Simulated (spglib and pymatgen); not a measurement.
Space group C2/c (No. 15); a = 10.832 Å, b = 9.847 Å, c = 5.992 Å, α = 90.00°, β = 104.04°, γ = 90.00°

```
atom  site  symmetry       x       y       z
----  ----  --------  ------  ------  ------
K       8f         1  0.1547  0.0890  0.4739
K       4e         2  0.0000  0.4052  0.2500
Li      4e         2  0.0000  0.7318  0.2500
Ir      4c        -1  0.2500  0.2500  0.0000
O       8f         1  0.3421  0.1384  0.2537
O       8f         1  0.0891  0.1760  0.0301
```

Problem. List all atoms of the conventional cell.

Solution. 36 atoms, in fractional coordinates:

| atom | x | y | z |
|---|---|---|---|
| K | 0.1547 | 0.0890 | 0.4739 |
| K | 0.1547 | 0.9110 | 0.9739 |
| K | 0.3453 | 0.4110 | 0.5261 |
| K | 0.3453 | 0.5890 | 0.0261 |
| K | 0.6547 | 0.4110 | 0.9739 |
| K | 0.6547 | 0.5890 | 0.4739 |
| K | 0.8453 | 0.0890 | 0.0261 |
| K | 0.8453 | 0.9110 | 0.5261 |
| K | 0.0000 | 0.4052 | 0.2500 |
| K | 0.0000 | 0.5948 | 0.7500 |
| K | 0.5000 | 0.0948 | 0.7500 |
| K | 0.5000 | 0.9052 | 0.2500 |
| Li | 0.0000 | 0.2682 | 0.7500 |
| Li | 0.0000 | 0.7318 | 0.2500 |
| Li | 0.5000 | 0.2318 | 0.2500 |
| Li | 0.5000 | 0.7682 | 0.7500 |
| Ir | 0.2500 | 0.2500 | 0.0000 |
| Ir | 0.2500 | 0.7500 | 0.5000 |
| Ir | 0.7500 | 0.2500 | 0.5000 |
| Ir | 0.7500 | 0.7500 | 0.0000 |
| O | 0.1579 | 0.3616 | 0.7463 |
| O | 0.1579 | 0.6384 | 0.2463 |
| O | 0.3421 | 0.1384 | 0.2537 |
| O | 0.3421 | 0.8616 | 0.7537 |
| O | 0.6579 | 0.1384 | 0.2463 |
| O | 0.6579 | 0.8616 | 0.7463 |
| O | 0.8421 | 0.3616 | 0.7537 |
| O | 0.8421 | 0.6384 | 0.2537 |
| O | 0.0891 | 0.1760 | 0.0301 |
| O | 0.0891 | 0.8240 | 0.5301 |
| O | 0.4109 | 0.3240 | 0.9699 |
| O | 0.4109 | 0.6760 | 0.4699 |
| O | 0.5891 | 0.3240 | 0.5301 |
| O | 0.5891 | 0.6760 | 0.0301 |
| O | 0.9109 | 0.1760 | 0.4699 |
| O | 0.9109 | 0.8240 | 0.9699 |

Structure: Materials Project mp-561288, relaxed with DFT. (spglib and pymatgen; tolerance 0.01 Å.)
